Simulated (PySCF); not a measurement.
Gas-phase reaction: SiF₂(OH)₂ ⇌ H₂SiO + F₂O

Computed with PySCF (xtb for GFN2) and rigid-rotor harmonic-oscillator thermochemistry at 1 bar. † marks an energy on the PBE0/def2-TZVP geometry and frequencies; other levels use their own. MP2 and CCSD(T) freeze the core. 6-31G* has spherical d functions here. All species are closed-shell singlets. B3LYP is the form with VWN-RPA correlation. SiF₂(OH)₂, H₂SiO: computed as isolated molecules; such fragments, hydroxides, amides, oligomers or adducts are transient or little studied in the gas. MP2 isn't extrapolated to the basis-set limit. CCSD(T) isn't extrapolated to the basis-set limit. Warning, large T1 diagnostic: H₂SiO (CCSD(T)/def2-SVP†, CCSD(T)/def2-TZVPP†).

| level | ΔH°(298 K), kJ |
|---|---|
| B3LYP/6-31G* | 1269 |
| B3LYP/def2-TZVP† | 1335 |
| BLYP/def2-TZVP† | [?] |
| CCSD(T)/def2-SVP† | 1321 |
| CCSD(T)/def2-TZVPP† | [?] |
| GFN2-xTB | 993 |
| M06-2X/def2-TZVP† | 1434 |
| MP2/def2-TZVPP† | 1442 |
| PBE0/def2-TZVP | 1359 |
| r2SCAN/def2-TZVP† | [?] |
| ωB97X-V/def2-TZVP† | [?] |

**Question.** Some entries are withheld; supply them.

**Answer.** 
- BLYP/def2-TZVP†, ΔH°(298 K), kJ: 1250
- CCSD(T)/def2-TZVPP†, ΔH°(298 K), kJ: 1391
- r2SCAN/def2-TZVP†, ΔH°(298 K), kJ: 1358
- ωB97X-V/def2-TZVP†, ΔH°(298 K), kJ: 1363
